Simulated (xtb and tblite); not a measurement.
Conformational energy of C8H10O2S, SMILES COC(=O)CCc1cccs1, singlet. Scanned: dihedral C1–O2–C3–O4 and dihedral O2–C3–C5–C6; all other coordinates were relaxed at GFN2-xTB. Points at φ and −φ are mirror images. Heavy atoms are numbered in the order of the SMILES COC(=O)CCc1cccs1, hydrogens after them in the order of the atoms that carry them; the mirror image has the same energies with the sign of each dihedral reversed.

Level of theory: xtb and tblite with GFN2-xTB.

Energy in kcal/mol above the lowest grid point; x is the dihedral C1–O2–C3–O4 (°), y the dihedral O2–C3–C5–C6 (°).

| y \ x | -150 | -120 | -90 | -60 | -30 | 0 | 30 | 60 | 90 | 120 | 150 | 180 |
|---|---|---|---|---|---|---|---|---|---|---|---|---|
| 180 | 8.8 | 13.2 | 14.1 | 9.7 | 3.4 | 0.7 | 3.4 | 9.7 | 14.1 | 13.2 | 8.8 | 6.9 |
| 150 | 8.8 | 13.0 | 14.7 | 9.9 | 3.1 | 0.2 | 3.1 | 9.7 | 13.7 | 12.8 | 8.9 | 7.0 |
| 120 | 9.2 | 13.5 | 15.1 | 10.3 | 3.2 | 0.0 | 2.6 | 9.3 | 14.3 | 12.4 | 8.6 | 7.0 |
| 90 | 8.8 | 13.2 | 14.9 | 10.3 | 3.3 | 0.0 | 2.4 | 9.7 | 15.8 | 14.7 | 10.4 | 8.1 |
| 60 | 10.5 | 13.2 | 14.6 | 10.4 | 3.7 | 0.5 | 3.2 | 9.9 | 16.2 | 16.8 | 12.9 | 9.9 |
| 30 | 12.7 | 15.0 | 14.9 | 10.4 | 4.0 | 0.8 | 3.3 | 10.0 | 16.0 | 17.7 | 15.3 | 12.9 |
| 0 | 15.0 | 16.7 | 15.9 | 10.1 | 3.8 | 1.2 | 3.8 | 10.1 | 15.9 | 16.7 | 15.0 | 14.6 |
| -30 | 15.3 | 17.7 | 16.0 | 10.0 | 3.3 | 0.8 | 4.0 | 10.4 | 14.9 | 15.0 | 12.7 | 12.9 |
| -60 | 12.9 | 16.8 | 16.2 | 9.9 | 3.2 | 0.5 | 3.7 | 10.4 | 14.6 | 13.2 | 10.5 | 9.9 |
| -90 | 10.4 | 14.7 | 15.8 | 9.7 | 2.4 | 0.0 | 3.3 | 10.3 | 14.9 | 13.2 | 8.8 | 8.1 |
| -120 | 8.6 | 12.4 | 14.3 | 9.3 | 2.6 | 0.0 | 3.2 | 10.3 | 15.1 | 13.5 | 9.2 | 7.0 |
| -150 | 8.9 | 12.8 | 13.7 | 9.7 | 3.1 | 0.2 | 3.1 | 9.9 | 14.7 | 13.0 | 8.8 | 7.0 |

Points that lie below all their neighbours on the grid: x = 0, y = -90 (0.0 kcal/mol); x = 0, y = 90 (0.0 kcal/mol); x = 180, y = 180 (6.9 kcal/mol); x = 180, y = -120 (7.0 kcal/mol); x = 180, y = 120 (7.0 kcal/mol). The lowest path on the grid from the first to the second passes x = 0, y = 180 at 0.7 kcal/mol.
